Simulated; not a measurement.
# One base run on InN (P6_3mc, 8 atoms in the cell) and variants with one or two settings moved

```xyz
8
Lattice="3.4163 0.0000 0.0000 -1.7081 2.9586 0.0000 0.0000 0.0000 11.1841" Properties=species:S:1:pos:R:3 pbc="T T T"
In     0.0000     0.0000     0.0000
In     0.0000     0.0000     5.5920
In     1.7081     0.9862     8.3901
In     0.0000     1.9724     2.7980
N      0.0000     0.0000     9.0832
N      0.0000     0.0000     3.4912
N      1.7081     0.9862     6.2999
N      0.0000     1.9724     0.7078
```

Base run A: revPBE, default PAW files made with PBE, self-consistent single point.

Its settings: kpoints.mp_grid.grid = 9 9 3; hamiltonian.xc = revpbe; hamiltonian.pseudopotentials = {kind: paw} (the program's default PAW files); scf.occupations.method = fermi_dirac; scf.occupations.width = 0.0037 Ry.

The starting cell was generated: these elements placed on a structure prototype, without a prior relaxation; it need not be a known phase or ordering of this composition. Its lattice was rescaled by a random factor within 2.5 % of one. In the base run, with a pressure of about 24 GPa the cell is away from its equilibrium volume at this level. The program's pressure includes its estimate of the finite-basis (Pulay) stress. The run gives no clean gap (levels at the Fermi energy touch, overlap or are partly filled at this smearing), which alone does not show that the compound is a metal.

ΔF is the free energy per atom less that of run A. 

```json
[
 {"run": "A", "change": "base", "ΔF (meV/atom)": "0.00", "pressure (GPa)": "23.83", "largest force (eV/Å)": "0.126", "k-points": "24", "valence electrons": "72"},
 {"run": "B", "change": "scf.convergence.dr2_threshold: default (1e-07 eV) → 1e-10 eV", "ΔF (meV/atom)": "0.00", "pressure (GPa)": "23.83", "largest force (eV/Å)": "0.126", "k-points": "24", "valence electrons": "72"},
 {"run": "C", "change": "kpoints.mp_grid.grid: 9 9 3 → 8 8 2", "ΔF (meV/atom)": "0.35", "pressure (GPa)": "23.84", "largest force (eV/Å)": "0.125", "k-points": "20", "valence electrons": "72"},
 {"run": "D", "change": "1 x 2 x 1 supercell, mesh divided and rounded up; kpoints.mp_grid.grid: 9 9 3 → 9 5 3", "ΔF (meV/atom)": "-0.07", "pressure (GPa)": "23.83", "largest force (eV/Å)": "0.126", "k-points": "46", "valence electrons": "144"},
 {"run": "E", "change": "kpoints.mp_grid.grid: 9 9 3 → 5 5 2", "ΔF (meV/atom)": "4.5", "pressure (GPa)": "23.88", "largest force (eV/Å)": "0.123", "k-points": "10", "valence electrons": "72"},
 {"run": "F", "change": "scf.mixing.preconditioner: default (the program chose Resta) → kerker; scf.mixing.q_tf: default → 3", "ΔF (meV/atom)": "0.00", "pressure (GPa)": "23.83", "largest force (eV/Å)": "0.126", "k-points": "24", "valence electrons": "72"},
 {"run": "G", "change": "scf.mixing.algorithm: default (the program chose MSR1) → broyden; scf.mixing.beta: default → 0.2", "ΔF (meV/atom)": "0.00", "pressure (GPa)": "23.83", "largest force (eV/Å)": "0.126", "k-points": "24", "valence electrons": "72"}
]
```

Run E against A: The free energy goes up by 4.5 meV/atom, the pressure moves little (23.83 to 23.88 GPa) and the largest force hardly changes (0.126 to 0.123 eV/Å).

Run G against A: The free energy is nearly the same (within 1 meV/atom), the pressure stays at 23.83 GPa and the largest force stays at 0.126 eV/Å.

Keys are those of the program.
